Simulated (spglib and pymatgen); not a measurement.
Space group Cmcm (No. 63); a = 4.539 Å, b = 15.190 Å, c = 11.535 Å, α = 90.00°, β = 90.00°, γ = 90.00°

```json
[
 {"atom": "Ba", "site": "4c", "symmetry": "m2m", "x": "0.0000", "y": "0.2438", "z": "0.7500"},
 {"atom": "Y", "site": "4a", "symmetry": "2/m..", "x": "0.0000", "y": "0.0000", "z": "0.0000"},
 {"atom": "Ag", "site": "4c", "symmetry": "m2m", "x": "0.0000", "y": "0.4687", "z": "0.2500"},
 {"atom": "Te", "site": "8f", "symmetry": "m..", "x": "0.0000", "y": "0.3619", "z": "0.0507"},
 {"atom": "Te", "site": "4c", "symmetry": "m2m", "x": "0.0000", "y": "0.0801", "z": "0.2500"}
]
```

In the conventional cell, repeated periodically, the Y atom at (0.0000, 0.0000, 0.0000) of the first cell is removed; no atom relaxes.

**Question.** Give the symmetry of the changed crystal and its independent sites.

**Answer.** Monoclinic, point group 2/m (order 4, from 8), Pearson symbol mP23. (No energy is implied.) Sites in one of the equivalent settings:

Space group P2/m (No. 10); a = 11.5346 Å, b = 4.5392 Å, c = 15.1899 Å, α = β = γ = 90.00°

```
atom  site  symmetry       x       y       z
----  ----  --------  ------  ------  ------
Ba      2m         m  0.7500  0.0000  0.2438
Ba      2n         m  0.2500  0.5000  0.2562
Y       1d       2/m  0.5000  0.0000  0.0000
Ag      2n         m  0.7500  0.5000  0.0313
Ag      2m         m  0.2500  0.0000  0.4687
Te      2m         m  0.4493  0.0000  0.3619
Te      2n         m  0.5507  0.5000  0.1381
Te      2n         m  0.0507  0.5000  0.8619
Te      2m         m  0.0507  0.0000  0.3619
Te      2n         m  0.2500  0.5000  0.5801
Te      2m         m  0.2500  0.0000  0.0801
Y       1h       2/m  0.5000  0.5000  0.5000
Y       1f       2/m  0.0000  0.5000  0.5000
```

Structure: Materials Project mp-10337, relaxed with DFT. Analysis: spglib and pymatgen, 0.01 Å.
